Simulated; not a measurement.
**Ti2NOF MXene bilayer (like faces together) in a perpendicular field**

What dipole does a perpendicular field induce in the Ti2NOF MXene bilayer (like faces together)? A positive field points along +c.

Method: plane-wave DFT, PBE-D4, built-in PAW.

## 1. The structure

The cell holds 10 atoms: 2 F, 4 Ti, 2 N and 2 O. Cell: a = 3.029 Å, b = 3.029 Å, c = 29.988 Å, α = 90.0°, β = 90.0°, γ = 120.0°. Regions: layer 1: Ti2NOF MXene, 5 atoms (1 F, 2 Ti, 1 N and 1 O); layer 2: Ti2NOF MXene, 5 atoms (1 F, 2 Ti, 1 N and 1 O). Vacuum lies along c.

## 2. Relaxation

The starting cell is a guess, so the in-plane lattice and the atoms are relaxed first, with the slab cut off from its images along the normal. The program lengthens the vector along the normal by itself, so c and the volume that it reports differ from the typed ones.

input.yaml reads:

```yaml
crystal:
  lattice:
    - [3.02874, 0.0, 0.0]
    - [-1.51437, 2.6229657815, 0.0]
    - [0.0, 0.0, 29.9882276051]
  atoms:
    - { symbol: F, position: [0.3333333333, 0.6666666667, 0.3001177702] }
    - { symbol: Ti, position: [0.6666666667, 0.3333333333, 0.3331685072] }
    - { symbol: "N", position: [0.0, 0.0, 0.3730194823] }
    - { symbol: Ti, position: [0.3333333333, 0.6666666667, 0.4128704574] }
    - { symbol: O, position: [0.6666666667, 0.3333333333, 0.4516476926] }
    - { symbol: F, position: [0.6666666667, 0.3333333333, 0.6998822298] }
    - { symbol: Ti, position: [0.0, 0.0, 0.6668314928] }
    - { symbol: "N", position: [0.3333333333, 0.6666666667, 0.6269805177] }
    - { symbol: Ti, position: [0.6666666667, 0.3333333333, 0.5871295426] }
    - { symbol: O, position: [0.0, 0.0, 0.5483523074] }
  periodic: [true, true, false]
kpoints:
  mp_grid: { grid: [12, 12, 1] }
hamiltonian:
  xc: pbe
  dispersion: d4
scf:
  occupations: { method: fermi_dirac, width: 0.05 }
  convergence: { dr2_threshold: 1.0e-09 }
relax:
  f_tol: 0.004
  max_steps: 90
  cell: {}
output:
  write_potential: true
  write_density: true
  volumetric_format: npy
```

Run with:

```bash
dft run input.yaml --threads 4 --pin off --max-ram 6144MiB --backend cpu --events-out ev --progress --plain --runs-dir out
```

Numbers of over 12 decimals in the logs are rounded to 6 here.

The program printed:

```text
Warning: crystal.periodic: the lattice vector that does not repeat stood 0.000° off the slab's normal, 29.988 Å along it as the deck builds it. The run solves the slab on a vector along the normal, 47.776 Å long, with every atom where it was (on the deck's vector they left 18.00 Å outside them, and the widest stretch free of ions among them is 2.90 Å). A fractional position that the run reports is one of the run's ce [...]
Warning: relax.cell: scf.convergence.dr2_threshold = 1e-9 eV is looser than the 2.06832867264e-10 eV advised for a relaxation that steers and ends on the stress (1e-10 eV for each atom of the cell: 10, times the square of relax.cell.stress_2d_tol = 0.05 N/m over 22.0 Å (the atoms' height at the walk's start and 5 Å past either face), 2.274e-2 GPa, over a crystal's default 0.05). What an SCF threshold leaves in a stress goes as its square root, and in the free energy as the threshold itself, and one threshold admits the most on a small cell: [figures from the program's tests cut] Set scf.convergence.dr2_threshold to 2.06832867264e-10 eV or tighter. [rest of the remark cut]
crystal.periodic: the lattice vector that does not repeat stood 0.000° off the slab's normal, 29.988 Å along it as the deck builds it. The run solves the slab on a vector along the normal, 47.776 Å long, with every atom where it was (on the deck's vector they left 18.00 Å outside them, and the widest stretch free of ions among them is 2.90 Å). A fractional position that the run reports is one of the run's cell, which [...]
Engine: dft, aarch64-unknown-linux-gnu
Pseudopotentials: kind: paw
Pseudopotential: F, paw, valence charge 7, recommended cutoff 420 eV (normal), F.paw
Pseudopotential: Ti, paw, valence charge 12, recommended cutoff 420 eV (normal), Ti.paw
Pseudopotential: N, paw, valence charge 5, recommended cutoff 420 eV (normal), N.paw
Pseudopotential: O, paw, valence charge 6, recommended cutoff 420 eV (normal), O.paw
Functional definition: PBE
  parameter kappa = 0.804
  parameter beta = 0.066725
  exchange = pbe_x(kappa = kappa, mu = beta*pi^2/3)
  correlation = pbe_c(beta = beta)
Crystal: 10 atoms, lattice volume = 379.550 Å³
Basis set: ecut = 420 eV, 7323 PW (Γ), exchange–correlation on 48×48×640 points (8 copies of the dense FFT grid, shifted against one another)
Bands: 52, of which v1, the nominal top of the filled ones, is band 42 counted from 1 (41 counted from 0)
Symmetry: 6 space group operations
Space group: P3m1 (ITA 156), of the structure as read, at distance tolerance 7.2e-5 Å
k-points: 19 of 144 (time reversal used)
Non-local potential: F, projectors of the file, l = 0: 2, l = 1: 2, l = 2: 1
Non-local potential: Ti, projectors of the file, l = 0: 3, l = 1: 2, l = 2: 3, l = 3: 1
Non-local potential: N, projectors of the file, l = 0: 2, l = 1: 2, l = 2: 1
Non-local potential: O, projectors of the file, l = 0: 2, l = 1: 2, l = 2: 1
PAW form: soft (Blöchl's): semilocal exchange-correlation on the pseudo side does not see the compensation charge
PAW one-centre angular grid: F, 110 points (default); XC on 64 Gauss nodes
PAW one-centre angular grid: Ti, 590 points (default); XC on 64 Gauss nodes
PAW one-centre angular grid: N, 110 points (default); XC on 64 Gauss nodes
PAW one-centre angular grid: O, 110 points (default); XC on 64 Gauss nodes
Initial density: superposition of atomic densities (neutral atoms: chi_scale 0, normalization atom), corrected by the library's trained network
Initial wavefunctions: pseudopotential atomic-orbital guess
Functional: x = pbe(κ = 0.804, μ = 0.219515), c = pbe(β = 0.066725)
SCF iter   1: F=—  HF=-13532.148590 eV  |F-HF|=—  |Δ(HF+E_count)|=         —  Δρ=6.94e-3  dr2=3.73e0  ethr=1.77e-3  ⟨swp⟩=10.9  Hψ=5820  notcnv=0
preconditioner: auto → LDOS  [metal: Δε(μ)=0.081 eV  Ē_g=8.614 eV  σ=0.050 eV  W_gap=0.38  n_scr=32 (ndim 8)  ℏωp=13.2 eV  f_vac=0.701  D(μ)=3.83/eV (n_scr^D=20)  β→1.0]
SCF iter   2: F=—  HF=-13532.143145 eV  |F-HF|=—  |Δ(HF+E_count)|=   5.44e-3  Δρ=6.40e-3  dr2=5.17e-1  ethr=1.77e-3  ⟨swp⟩=2.5  Hψ=1380  notcnv=0  defer=18
SCF iter   3: F=—  HF=-13532.114057 eV  |F-HF|=—  |Δ(HF+E_count)|=   2.91e-2  Δρ=1.19e-3  dr2=1.72e-2  ethr=6.15e-4  ⟨swp⟩=3.1  Hψ=1474  notcnv=0  defer=18
SCF iter   4: F=—  HF=-13532.113676 eV  |F-HF|=—  |Δ(HF+E_count)|=   3.81e-4  Δρ=2.93e-4  dr2=6.11e-4  ethr=2.05e-5  ⟨swp⟩=2.4  Hψ=1710  notcnv=0  defer=19
SCF iter   5: F=—  HF=-13532.113731 eV  |F-HF|=—  |Δ(HF+E_count)|=   5.49e-5  Δρ=1.11e-4  dr2=8.88e-5  ethr=7.28e-7  ⟨swp⟩=3.5  Hψ=2008  notcnv=0  defer=19
SCF iter   6: F=—  HF=-13532.113789 eV  |F-HF|=—  |Δ(HF+E_count)|=   5.73e-5  Δρ=4.84e-5  dr2=1.02e-5  ethr=1.06e-7  ⟨swp⟩=3.3  Hψ=1819  notcnv=0  defer=19
SCF iter   7: F=—  HF=-13532.113791 eV  |F-HF|=—  |Δ(HF+E_count)|=   2.47e-6  Δρ=1.34e-5  dr2=7.97e-7  ethr=1.21e-8  ⟨swp⟩=3.2  Hψ=1949  notcnv=0  defer=19
SCF iter   8: F=—  HF=-13532.113913 eV  |F-HF|=—  |Δ(HF+E_count)|=   1.22e-4  Δρ=8.30e-6  dr2=4.38e-7  ethr=9.49e-10  ⟨swp⟩=3.4  Hψ=2038  notcnv=0  defer=19
SCF iter   9: F=—  HF=-13532.113913 eV  |F-HF|=—  |Δ(HF+E_count)|=   1.13e-7  Δρ=2.58e-6  dr2=3.06e-8  ethr=5.21e-10  ⟨swp⟩=2.8  Hψ=1614  notcnv=0  defer=19
SCF iter  10: F=—  HF=-13532.113913 eV  |F-HF|=—  |Δ(HF+E_count)|=   5.89e-8  Δρ=6.05e-7  dr2=2.51e-9  ethr=3.64e-11  ⟨swp⟩=3.3  Hψ=2059  notcnv=0  defer=19
SCF iter  11: F=-13532.113913 eV  HF=-13532.113913 eV  |F-HF|=5.46e-12  |Δ(HF+E_count)|=   1.58e-8  Δρ=2.97e-7  dr2=7.75e-10  ethr=1.19e-12  ⟨swp⟩=13.1  Hψ=7657  notcnv=0
SCF 1 converged in 11 iterations: F = -13532.113913 eV  dr2 = 7.75e-10
  greatest PAW one-centre occupation: 0.999 electrons in one spin orbital (limit 2), on the Ti atom at site 8 (counted from 0), in its partial waves of l = 0
relax step   1: F+E_penalty+E_count = -13532.11391286 eV  Δ(F+E_penalty+E_count) = +0.000e0 eV  max|allowed force component| = 3.763e0 eV/Å  Δτ_max = 0.0000 Å  P = -5.402 N/m  Ω = 379.550 Å³  fix = [c, alpha, beta]  reactions: c -0.000 N/m  (11 SCF iters, accepted)
Crystal: 10 atoms, lattice volume = 373.897 Å³
Basis set: ecut = 420 eV, 7059 PW (Γ), exchange–correlation on 48×48×640 points (8 copies of the dense FFT grid, shifted against one another)
Initial density: handed on by an earlier stage of this run
Initial wavefunctions: those handed on with the density
iter 1 solved again at ethr=1.33e-3 eV; its pass at ethr=3.10e-3 eV (dr2=1.12e0 eV) is discarded
SCF iter   1: F=—  HF=-13533.953715 eV  |F-HF|=—  |Δ(HF+E_count)|=         —  Δρ=1.46e-2  dr2=1.13e0  ethr=1.33e-3  ⟨swp⟩=1.6  Hψ=6726  notcnv=0
[...]
relax step   5: F+E_penalty+E_count = -13533.88156856 eV  Δ(F+E_penalty+E_count) = -6.376e-4 eV  max|allowed force component| = 3.389e-2 eV/Å  Δτ_max = 0.0279 Å  P = -0.234 N/m  Ω = 368.923 Å³  energy of the carried Pulay correction = +1.163e-2 eV  fix = [c, alpha, beta]  reactions: c -0.000 N/m  (8 SCF iters, accepted)
[...]
relax step   6: F+E_penalty+E_count = -13533.88182555 eV  Δ(F+E_penalty+E_count) = -2.570e-4 eV  max|allowed force component| = 2.096e-2 eV/Å  Δτ_max = 0.0047 Å  P = +0.096 N/m  Ω = 368.779 Å³  energy of the carried Pulay correction = +1.179e-2 eV  fix = [c, alpha, beta]  reactions: c +0.000 N/m  (7 SCF iters, accepted)
[...]
relax step   7: F+E_penalty+E_count = -13533.88182918 eV  Δ(F+E_penalty+E_count) = -3.633e-6 eV  max|allowed force component| = 2.232e-3 eV/Å  Δτ_max = 0.0032 Å  P = -0.003 N/m  Ω = 368.814 Å³  energy of the carried Pulay correction = +1.175e-2 eV  fix = [c, alpha, beta]  reactions: c -0.000 N/m  (6 SCF iters, accepted)
[...]
relax step   8: F+E_penalty+E_count = -13533.87200728 eV  Δ(F+E_penalty+E_count) = +9.822e-3 eV  max|allowed force component| = 1.913e-3 eV/Å  Δτ_max = 0.0000 Å  P = -0.281 N/m  Ω = 368.814 Å³  fix = [c, alpha, beta]  reactions: c -0.000 N/m  stress off target by 2.81e-1 N/m on what of the cell is left free  SCF on the basis re-selected at this cell (its energy is not comparable with the rows above)  (6 SCF iters)
[...]
relax step   9: F+E_penalty+E_count = -13533.87245323 eV  Δ(F+E_penalty+E_count) = -4.460e-4 eV  max|allowed force component| = 1.590e-3 eV/Å  Δτ_max = 0.0027 Å  P = -0.012 N/m  Ω = 368.472 Å³  energy of the carried Pulay correction = +3.799e-4 eV  fix = [c, alpha, beta]  reactions: c -0.000 N/m  (7 SCF iters, accepted)
iter 1 solved again at ethr=2.79e-7 eV; its pass at ethr=3.10e-3 eV (dr2=2.35e-4 eV) is discarded
SCF iter   1: F=—  HF=-13533.872005 eV  |F-HF|=—  |Δ(HF+E_count)|=         —  Δρ=4.92e-6  dr2=6.98e-8  ethr=2.79e-7  ⟨swp⟩=7.2  Hψ=10218  notcnv=0
eigensolver tolerance schedule: the retry pair's looser diagonalisation over-reported the residual by 3361.36 of it (diagonalisation noise at 0.43 of the residual, at the tolerance the schedule requests for it); recorded, not acted on — ethr = c·dr2/N_el stays at c = 1.0e-1
preconditioner: auto → LDOS  [metal: Δε(μ)=0.052 eV  Ē_g=10.069 eV  σ=0.050 eV  W_gap=0.24  n_scr=32 (ndim 8)  ℏωp=13.9 eV  f_vac=0.704  D(μ)=4.97/eV (n_scr^D=22)  β→1.0]
SCF iter   2: F=—  HF=-13533.872127 eV  |F-HF|=—  |Δ(HF+E_count)|=   1.22e-4  Δρ=4.02e-6  dr2=5.97e-8  ethr=8.30e-11  ⟨swp⟩=6.1  Hψ=3773  notcnv=0
SCF iter   3: F=—  HF=-13533.872127 eV  |F-HF|=—  |Δ(HF+E_count)|=   2.69e-8  Δρ=1.00e-6  dr2=1.39e-8  ethr=7.11e-11  ⟨swp⟩=2.5  Hψ=1508  notcnv=0
SCF iter   4: F=—  HF=-13533.872127 eV  |F-HF|=—  |Δ(HF+E_count)|=   1.64e-9  Δρ=6.59e-7  dr2=4.69e-9  ethr=1.66e-11  ⟨swp⟩=2.3  Hψ=1485  notcnv=0
SCF iter   5: F=-13533.872127 eV  HF=-13533.872127 eV  |F-HF|=1.17e-9  |Δ(HF+E_count)|=  7.46e-11  Δρ=1.86e-7  dr2=2.23e-10  ethr=1.19e-12  ⟨swp⟩=15.5  Hψ=8886  notcnv=0
SCF 10 converged in 5 iterations: F = -13533.872127 eV  dr2 = 2.23e-10
relax step  10: F+E_penalty+E_count = -13533.87212662 eV  Δ(F+E_penalty+E_count) = +3.266e-4 eV  max|allowed force component| = 1.585e-3 eV/Å  Δτ_max = 0.0000 Å  P = -0.018 N/m  Ω = 368.472 Å³  fix = [c, alpha, beta]  reactions: c -0.000 N/m  stress off target by 1.82e-2 N/m on what of the cell is left free  SCF on the basis re-selected at this cell (its energy is not comparable with the rows above)  (5 SCF iters)
basis re-selected at this cell: Δ(F+E_penalty+E_count) = +3.266e-4 eV, ΔP = -0.006 N/m vs the last step (what re-selecting the basis moved, of the pressure what is left beyond the Pulay correction that the steps carried, after the strain that the cell walked since its last selection, with what the two solves' SCF thresholds leave and, on support functions, any second-order correction that the steps lacked; it is no m [...]
WARN: The output density's exchange-correlation potential varies sharply where the density is thin. Do not read a vacuum level from v_tot or v_xc, or from such a field of the output density. On a cell that repeats whose density bears no net charge and no dipole along the vacuum's axis use v_es (v_loc + v_h of the components); under efield.dipole_correction with no amplitude use v_es + v_field, which holds any externa [...]
SCF converged after 5 iterations
Free energy (F): -13533.872127 eV
Harris-Foulkes:  -13533.872127 eV  (|F-HF|=1.17e-9)
Internal energy: -13533.832939 eV  (E = F + TS)
E sigma→0 (E₀):  -13533.852533 eV
Entropy (-TS):   -0.039188 eV (-3.919 meV/atom)
Fermi energy:    -4.511985 eV
--- Per-component energies (eV) ---
  E_band       = -2112.438270
  E_kinetic    = 2125.941935
  E_local      = -621933.016432  (includes V_loc(G=0)·N_el)
  E_nonlocal   = 358.544574
  E_hartree    = 309649.281415
  E_xc         = -823.795877
  E_vxc        = -1042.473407  (∫ρ·V_xc dr)
  E_paw        = -5158.945244  (= ΣΔE_a)
  E_vpaw       = -920.008370  (= ΣTr[D̂ρ^β])
  E_aug_tail   = 0.009606  (compensation charges beyond the density's cutoff)
  E_ewald      = 302250.082984
  E_disp       = -1.935901  (pairwise vdW)
  E_smearing   = -0.039188  (= −TS)
  E_closure    = 0.000000  (closes the sum)
  Σ components = -13533.872127   (vs F -13533.872127, Δ=0.00e0)
--- Forces (eV/Å), atoms counted from 1 ---
  atom   1  F      0.00000000     0.00000000     0.00010980
  atom   2  Ti    -0.00000000    -0.00000000     0.00034319
  atom   3  N      0.00000000     0.00000000     0.00024776
  atom   4  Ti    -0.00000000    -0.00000000    -0.00158490
  atom   5  O     -0.00000000    -0.00000000     0.00083242
  atom   6  F      0.00000000     0.00000000    -0.00009333
  atom   7  Ti    -0.00000000    -0.00000000    -0.00041753
  atom   8  N      0.00000000     0.00000000    -0.00005688
  atom   9  Ti    -0.00000000    -0.00000000     0.00157943
  atom  10  O     -0.00000000    -0.00000000    -0.00095762
  max |Σ_I F_I| component: 2.33e-6 eV/Å
--- 2D stress c σ (N/m, compression-positive) ---
       -0.018225      -0.000000      -0.000000
        0.000000      -0.018225       0.000000
       -0.000000       0.000000      -0.000000
  P = ½ c Tr σ = -0.0182 N/m
--- Band table (eV; the first three rows and the last of 19) ---
  k-point 0: bands = [... 38 lower, -7.8531, -7.8288, -4.5625, -4.5625, -4.5581, -4.5581, -4.1216, -4.0195, ... 6 higher]
  k-point 1: bands = [... 38 lower, -7.9244, -7.7016, -4.6658, -4.6644, -4.4623, -4.4580, -4.0903, -4.0181, ... 6 higher]
  k-point 2: bands = [... 38 lower, -7.9077, -7.6951, -4.9349, -4.9110, -4.1904, -4.1864, -4.0217, -4.0073, ... 6 higher]
  k-point 18: bands = [... 38 lower, -8.2233, -8.1357, -4.1326, -4.1291, -3.9059, -3.9030, -3.5474, -3.5441, ... 6 higher]
  the weakly bound empty levels are not read free of the cell's end (no_gap_told)
--- Relaxed structure (8 steps of the walk, 8 accepted, 2 SCFs on fresh bases) ---
  F+E_penalty+E_count = -13533.87212662 eV   max|allowed force component| = 1.585e-3 eV/Å   (the final SCF, on the basis selected at the relaxed cell)
  cell:  # Å, volume = 368.4721 Å³
    - [2.984214, 0, 0]
    - [-1.492107, 2.584405, 0]
    - [0, 0, 47.776455]
  atoms:
    - { symbol: F, position: [0.333333, 0.666667, 0.190224] }
    - { symbol: Ti, position: [0.666667, 0.333333, 0.216854] }
    - { symbol: N, position: [-3.548253634443619e-17, -2.590520390754334e-17, 0.240380] }
    - { symbol: Ti, position: [0.333333, 0.666667, 0.266769] }
    - { symbol: O, position: [0.666667, 0.333333, 0.286537] }
    - { symbol: F, position: [0.666667, 0.333333, 0.437455] }
    - { symbol: Ti, position: [-6.37322486435378e-17, -2.5905203907543352e-17, 0.410830] }
    - { symbol: N, position: [0.333333, 0.666667, 0.387288] }
    - { symbol: Ti, position: [0.666667, 0.333333, 0.360870] }
    - { symbol: O, position: [-5.4186178639703714e-17, -2.5905203907543374e-17, 0.341184] }
```

The job ended after 3.8 min (4 threads of Arm Neoverse N1, shared host; peak memory 0.91 GiB; 14 min of CPU time).

This run has no spin polarisation, although Ti can carry a moment.

Step by step:

| step | energy less that of the first step (eV) | largest force component (eV/Å) | volume (Å³) |
| --- | --- | --- | --- |
| 1 | 0.0000 | 3.7634 | 379.55 |
| 2 | -1.5751 | 1.4205 | 373.90 |
| 3 | -1.7454 | 0.3562 | 362.63 |
| 4 | -1.7670 | 0.0855 | 368.64 |
| 5 | -1.7677 | 0.0339 | 368.92 |
| 6 | -1.7679 | 0.0210 | 368.78 |
| 7 | -1.7679 | 0.0022 | 368.81 |
| 8* | -1.7581 | 0.0019 | 368.81 |
| 9 | -1.7585 | 0.0016 | 368.47 |
| 10* | -1.7582 | 0.0016 | 368.47 |

Relaxation steps marked * repeat the geometry before them on a plane-wave basis chosen anew for their cell, so energy and pressure can jump there.

The run keeps the 6 symmetry operations that it works with, so distortions that break them were not tested.

| cell as run | before | after | change |
| --- | --- | --- | --- |
| a (Å) | 3.029 | 2.984 | -1.5 % |
| b (Å) | 3.029 | 2.984 | -1.5 % |

The atoms that moved most (Å, along periodic axes as changes of fractional coordinates times the final cell, across vacuum about the mean position):

| atom | dx | dy | dz | length |
| --- | --- | --- | --- | --- |
| Ti2 | 0.000 | 0.000 | 0.369 | 0.369 |
| Ti7 | 0.000 | 0.000 | -0.369 | 0.369 |
| Ti9 | 0.000 | 0.000 | -0.366 | 0.366 |
| Ti4 | 0.000 | 0.000 | 0.364 | 0.364 |
| N8 | 0.000 | 0.000 | -0.299 | 0.299 |
| N3 | 0.000 | 0.000 | 0.298 | 0.298 |
| O5 | 0.000 | 0.000 | 0.146 | 0.146 |
| O10 | 0.000 | 0.000 | -0.144 | 0.144 |

The relaxed structure:

```cif
data_structure
_symmetry_space_group_name_H-M 'P 1'
_symmetry_Int_Tables_number 1
_cell_length_a 2.9842
_cell_length_b 2.9842
_cell_length_c 47.7765
_cell_angle_alpha 90.000
_cell_angle_beta 90.000
_cell_angle_gamma 120.000
_cell_volume 368.47
loop_
_atom_site_label
_atom_site_type_symbol
_atom_site_fract_x
_atom_site_fract_y
_atom_site_fract_z
_atom_site_occupancy
F1 F 0.33333 0.66667 0.19022 1
Ti2 Ti 0.66667 0.33333 0.21685 1
N3 N 0.00000 0.00000 0.24038 1
Ti4 Ti 0.33333 0.66667 0.26677 1
O5 O 0.66667 0.33333 0.28654 1
F6 F 0.66667 0.33333 0.43746 1
Ti7 Ti 0.00000 0.00000 0.41083 1
N8 N 0.33333 0.66667 0.38729 1
Ti9 Ti 0.66667 0.33333 0.36087 1
O10 O 0.00000 0.00000 0.34118 1
```

This step gave:

| Property | Result |
| --- | --- |
| energy at zero smearing | -13533.8525 eV |

The lattice constant a goes from 3.029 to 2.984 Å.

(Continued in part 2 of 3.)

[Logs are printed without paths, hosts, clocks, repeated set-up lines and the standing remarks that a program may print on its own settings, such as how far it seeks lower states.]

[Hosts, paths, dates, database ids (printed as entryN), source tags and the programs' standing remarks are cut or masked in the printed files.]

[Maps of the electrostatic potential energy from the program leave out the sawtooth potential of an applied field or a dipole correction, so their vacuum need not be flat; planar profiles and work functions include it.]
